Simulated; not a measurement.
**SiC in Pm-3n**

Space group Pm-3n (No. 223); a = b = c = 5.3220 Å, α = β = γ = 90.00°

```json
[
 {"atom": "Si", "site": "6c", "symmetry": "-4m.2", "x": "0.0000", "y": "0.5000", "z": "0.2500"},
 {"atom": "C", "site": "6d", "symmetry": "-4m.2", "x": "0.0000", "y": "0.2500", "z": "0.5000"}
]
```

In the conventional cell, repeated periodically, the Si atom at (0.0000, 0.5000, 0.2500) of the first cell is replaced by Sc; no atom relaxes.

Task: Which space group has the crystal after this change?

Result: Tetragonal, point group -42m (order 8, from 48), Pearson symbol tP12. Geometry alone; nothing is said of energy. Sites in one of the equivalent settings:

Space group P-4m2 (No. 115); a = b = c = 5.3220 Å, α = β = γ = 90.00°

```tsv
atom	site	symmetry	x	y	z
Si	4j	.m.	0.2500	0.0000	0.2500
Sc	1b	-4m2	0.5000	0.5000	0.0000
Si	1c	-4m2	0.5000	0.5000	0.5000
C	4k	.m.	0.5000	0.2500	0.2500
C	1d	-4m2	0.0000	0.0000	0.5000
C	1a	-4m2	0.0000	0.0000	0.0000
```

Cell and atoms are relaxed ones (r2SCAN, not spin-polarised, no dispersion term). The cell is a decorated prototype, which may or may not be a known phase. (spglib and pymatgen; tolerance 0.01 Å.)
